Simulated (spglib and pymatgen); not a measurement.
## Ca(FeSb₃)₄: one structure

Ca(FeSb3)4: cubic, a = 9.1590 Å, b = 9.1590 Å, c = 9.1590 Å, α = 90.00°, β = 90.00°, γ = 90.00°.

Q: Compute d for (-1 3 -2) and (2 -1 -1) and their interplanar angle.

A: d(-1 3 -2) = 2.448 Å, d(2 -1 -1) = 3.739 Å, angle between normals 109.1°; both lie in the zone [-1 -1 -1].

Q: Give the spacings of the planes (-1 0 1) and (1 -2 3) and the angle between them.

A: d(-1 0 1) = 6.476 Å, d(1 -2 3) = 2.448 Å, angle between normals 67.8°; both lie in the zone [121].

Q: Compute d for (-2 3 0) and (012) and their interplanar angle.

A: d(-2 3 0) = 2.540 Å, d(012) = 4.096 Å, angle between normals 68.2°; both lie in the zone [3 2 -1].

Structure: Materials Project mp-13464, relaxed with DFT. (spglib and pymatgen; tolerance 0.01 Å.)
